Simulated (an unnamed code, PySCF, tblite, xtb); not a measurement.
Bond stretch in F2, singlet.

GFN2-xTB, 300 K electronic temperature (tblite); RKS-B3LYP/3-21G = restricted B3LYP/3-21G (PySCF 2.14.0); GFN1-xTB (xtb); MRCISD+Q = FIC MRCISD+Q on CASSCF(14,8)/cc-pVTZ, frozen core (unnamed code).

Energies relative to the lowest point of each curve near equilibrium, in eV; the last columns give the difference from MRCISD+Q:

```json
[
 {"R / Å": "1.03", "GFN2-xTB": "3.358", "RKS-B3LYP/3-21G": "8.915", "GFN1-xTB": "4.863", "MRCISD+Q": "5.929", "GFN2-xTB − MRCISD+Q": "-2.571", "RKS-B3LYP/3-21G − MRCISD+Q": "2.986", "GFN1-xTB − MRCISD+Q": "-1.066"},
 {"R / Å": "1.11", "GFN2-xTB": "1.602", "RKS-B3LYP/3-21G": "4.959", "GFN1-xTB": "2.336", "MRCISD+Q": "2.989", "GFN2-xTB − MRCISD+Q": "-1.387", "RKS-B3LYP/3-21G − MRCISD+Q": "1.970", "GFN1-xTB − MRCISD+Q": "-0.653"},
 {"R / Å": "1.17", "GFN2-xTB": "0.848", "RKS-B3LYP/3-21G": "2.979", "GFN1-xTB": "1.218", "MRCISD+Q": "1.647", "GFN2-xTB − MRCISD+Q": "-0.799", "RKS-B3LYP/3-21G − MRCISD+Q": "1.332", "GFN1-xTB − MRCISD+Q": "-0.429"},
 {"R / Å": "1.25", "GFN2-xTB": "0.294", "RKS-B3LYP/3-21G": "1.295", "GFN1-xTB": "0.388", "MRCISD+Q": "0.608", "GFN2-xTB − MRCISD+Q": "-0.314", "RKS-B3LYP/3-21G − MRCISD+Q": "0.687", "GFN1-xTB − MRCISD+Q": "-0.221"},
 {"R / Å": "1.29", "GFN2-xTB": "0.145", "RKS-B3LYP/3-21G": "0.766", "GFN1-xTB": "0.170", "MRCISD+Q": "0.315", "GFN2-xTB − MRCISD+Q": "-0.171", "RKS-B3LYP/3-21G − MRCISD+Q": "0.451", "GFN1-xTB − MRCISD+Q": "-0.145"},
 {"R / Å": "1.33", "GFN2-xTB": "0.055", "RKS-B3LYP/3-21G": "0.398", "GFN1-xTB": "0.048", "MRCISD+Q": "0.131", "GFN2-xTB − MRCISD+Q": "-0.076", "RKS-B3LYP/3-21G − MRCISD+Q": "0.267", "GFN1-xTB − MRCISD+Q": "-0.083"},
 {"R / Å": "1.38", "GFN2-xTB": "0.005", "RKS-B3LYP/3-21G": "0.123", "GFN1-xTB": "0.000", "MRCISD+Q": "0.017", "GFN2-xTB − MRCISD+Q": "-0.012", "RKS-B3LYP/3-21G − MRCISD+Q": "0.105", "GFN1-xTB − MRCISD+Q": "-0.017"},
 {"R / Å": "1.40", "GFN2-xTB": "0.000", "RKS-B3LYP/3-21G": "0.060", "GFN1-xTB": "0.007", "MRCISD+Q": "0.000", "GFN2-xTB − MRCISD+Q": "0.000", "RKS-B3LYP/3-21G − MRCISD+Q": "0.060", "GFN1-xTB − MRCISD+Q": "0.007"},
 {"R / Å": "1.44", "GFN2-xTB": "0.011", "RKS-B3LYP/3-21G": "0.000", "GFN1-xTB": "0.058", "MRCISD+Q": "0.003", "GFN2-xTB − MRCISD+Q": "0.008", "RKS-B3LYP/3-21G − MRCISD+Q": "-0.003", "GFN1-xTB − MRCISD+Q": "0.055"},
 {"R / Å": "1.49", "GFN2-xTB": "0.054", "RKS-B3LYP/3-21G": "0.028", "GFN1-xTB": "0.175", "MRCISD+Q": "0.059", "GFN2-xTB − MRCISD+Q": "-0.005", "RKS-B3LYP/3-21G − MRCISD+Q": "-0.031", "GFN1-xTB − MRCISD+Q": "0.116"},
 {"R / Å": "1.58", "GFN2-xTB": "0.189", "RKS-B3LYP/3-21G": "0.281", "GFN1-xTB": "0.492", "MRCISD+Q": "0.245", "GFN2-xTB − MRCISD+Q": "-0.056", "RKS-B3LYP/3-21G − MRCISD+Q": "0.036", "GFN1-xTB − MRCISD+Q": "0.246"},
 {"R / Å": "1.71", "GFN2-xTB": "0.461", "RKS-B3LYP/3-21G": "0.904", "GFN1-xTB": "1.070", "MRCISD+Q": "0.574", "GFN2-xTB − MRCISD+Q": "-0.113", "RKS-B3LYP/3-21G − MRCISD+Q": "0.330", "GFN1-xTB − MRCISD+Q": "0.496"},
 {"R / Å": "1.87", "GFN2-xTB": "0.849", "RKS-B3LYP/3-21G": "1.795", "GFN1-xTB": "1.795", "MRCISD+Q": "0.921", "GFN2-xTB − MRCISD+Q": "-0.072", "RKS-B3LYP/3-21G − MRCISD+Q": "0.874", "GFN1-xTB − MRCISD+Q": "0.875"},
 {"R / Å": "2.06", "GFN2-xTB": "1.295", "RKS-B3LYP/3-21G": "2.780", "GFN1-xTB": "2.516", "MRCISD+Q": "1.181", "GFN2-xTB − MRCISD+Q": "0.113", "RKS-B3LYP/3-21G − MRCISD+Q": "1.599", "GFN1-xTB − MRCISD+Q": "1.335"},
 {"R / Å": "2.26", "GFN2-xTB": "1.667", "RKS-B3LYP/3-21G": "3.638", "GFN1-xTB": "3.062", "MRCISD+Q": "1.322", "GFN2-xTB − MRCISD+Q": "0.345", "RKS-B3LYP/3-21G − MRCISD+Q": "2.316", "GFN1-xTB − MRCISD+Q": "1.740"},
 {"R / Å": "2.49", "GFN2-xTB": "1.944", "RKS-B3LYP/3-21G": "4.402", "GFN1-xTB": "3.456", "MRCISD+Q": "1.395", "GFN2-xTB − MRCISD+Q": "0.550", "RKS-B3LYP/3-21G − MRCISD+Q": "3.007", "GFN1-xTB − MRCISD+Q": "2.061"},
 {"R / Å": "2.72", "GFN2-xTB": "2.085", "RKS-B3LYP/3-21G": "4.944", "GFN1-xTB": "3.662", "MRCISD+Q": "1.424", "GFN2-xTB − MRCISD+Q": "0.661", "RKS-B3LYP/3-21G − MRCISD+Q": "3.521", "GFN1-xTB − MRCISD+Q": "2.239"},
 {"R / Å": "3.02", "GFN2-xTB": "—", "RKS-B3LYP/3-21G": "5.371", "GFN1-xTB": "3.756", "MRCISD+Q": "1.436", "GFN2-xTB − MRCISD+Q": "—", "RKS-B3LYP/3-21G − MRCISD+Q": "3.935", "GFN1-xTB − MRCISD+Q": "2.320"},
 {"R / Å": "3.36", "GFN2-xTB": "—", "RKS-B3LYP/3-21G": "5.595", "GFN1-xTB": "3.776", "MRCISD+Q": "1.439", "GFN2-xTB − MRCISD+Q": "—", "RKS-B3LYP/3-21G − MRCISD+Q": "4.156", "GFN1-xTB − MRCISD+Q": "2.336"},
 {"R / Å": "3.70", "GFN2-xTB": "—", "RKS-B3LYP/3-21G": "5.686", "GFN1-xTB": "3.778", "MRCISD+Q": "1.439", "GFN2-xTB − MRCISD+Q": "—", "RKS-B3LYP/3-21G − MRCISD+Q": "4.247", "GFN1-xTB − MRCISD+Q": "2.338"},
 {"R / Å": "4.09", "GFN2-xTB": "—", "RKS-B3LYP/3-21G": "5.736", "GFN1-xTB": "3.778", "MRCISD+Q": "1.439", "GFN2-xTB − MRCISD+Q": "—", "RKS-B3LYP/3-21G − MRCISD+Q": "4.297", "GFN1-xTB − MRCISD+Q": "2.339"},
 {"R / Å": "4.81", "GFN2-xTB": "—", "RKS-B3LYP/3-21G": "5.791", "GFN1-xTB": "3.779", "MRCISD+Q": "1.438", "GFN2-xTB − MRCISD+Q": "—", "RKS-B3LYP/3-21G − MRCISD+Q": "4.353", "GFN1-xTB − MRCISD+Q": "2.341"},
 {"R / Å": "5.56", "GFN2-xTB": "—", "RKS-B3LYP/3-21G": "5.833", "GFN1-xTB": "3.779", "MRCISD+Q": "1.438", "GFN2-xTB − MRCISD+Q": "—", "RKS-B3LYP/3-21G − MRCISD+Q": "4.395", "GFN1-xTB − MRCISD+Q": "2.342"}
]
```

GFN2-xTB is furthest from MRCISD+Q at 1.03 (-2.571 eV, below); its mean absolute difference over the points is 0.427 eV.

RKS-B3LYP/3-21G is furthest from MRCISD+Q at 5.56 (4.395 eV, above); its mean absolute difference over the points is 1.955 eV.

GFN1-xTB is furthest from MRCISD+Q at 5.56 (2.342 eV, above); its mean absolute difference over the points is 1.122 eV.

A dash means that the run gave no value there, or that the column was ended at a point which the program doubted or which failed a test of continuity chosen for this set; such a test can also cut sound points.

The restricted form behind RKS-B3LYP/3-21G keeps the bonding electrons paired and can't separate into open-shell fragments.
